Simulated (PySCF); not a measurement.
Gas-phase reaction: 5 NH + 2 Si2H5 + 3 HCl ⇌ 3 SiH2ClNH2 + SiH2(NH2)2

Computed with PySCF (xtb for GFN2) and rigid-rotor harmonic-oscillator thermochemistry at 1 bar. † marks an energy on the PBE0/def2-TZVP geometry and frequencies; other levels use their own. MP2 freezes the core. 6-31G* has spherical d functions here. Open shells (unrestricted): NH (multiplicity 3), Si2H5 (multiplicity 2); the rest are closed-shell singlets. GFN2 has no spin-polarisation term. B3LYP is the form with VWN-RPA correlation. Si2H5, SiH2ClNH2, SiH2(NH2)2: computed as isolated molecules; such fragments, hydroxides, amides, oligomers or adducts are transient or little studied in the gas. MP2 isn't extrapolated to the basis-set limit.

```
level               ΔH°(298 K), kJ
------------------  --------------
B3LYP/def2-TZVP†        (withheld)
GFN2-xTB                (withheld)
HF/6-31G*                    -1813
MP2/def2-TZVPP†         (withheld)
PBE0/def2-SVP†               -2715
ωB97M-V/def2-TZVP†           -2859
```

Q: Fill in the missing entries.

A: 
- B3LYP/def2-TZVP†, ΔH°(298 K), kJ: -2717
- GFN2-xTB, ΔH°(298 K), kJ: -3872
- MP2/def2-TZVPP†, ΔH°(298 K), kJ: -2926
